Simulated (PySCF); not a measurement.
MgFI, SMILES [F][Mg][I].

Geometry optimised at PBE0-D3(BJ)/def2-TZVP. The def2 effective core potentials stand for the cores of I; spin–orbit coupling is left out.

The numbers are results of C-PCM-PBE0/def2-SVP (PySCF), not measurements.

The values are the electrostatic part of the solvation free energy, E(continuum) − E(gas) at the gas-phase geometry, in a cavity of scaled van der Waals radii (PySCF's table); cavitation and dispersion terms are not included. A continuum can't describe solvent molecules that bind to the metal. In vacuum the orbital gap is 6.04 eV. The dipole moment in vacuum is 0.65 D.

Computed values in water (ε = 78.36), 1-octanol (ε = 9.86), ethylethanoate (ε = 5.99):
| solvent | ε | ΔG(elec) (kcal/mol) | dipole (D) | gap (eV) |
|---|---|---|---|---|
| water | 78.36 | -16.6 | 0.38 | 6.63 |
| 1-octanol | 9.86 | -14.9 | 0.26 | 6.57 |
| ethylethanoate | 5.99 | -13.6 | 0.17 | 6.52 |
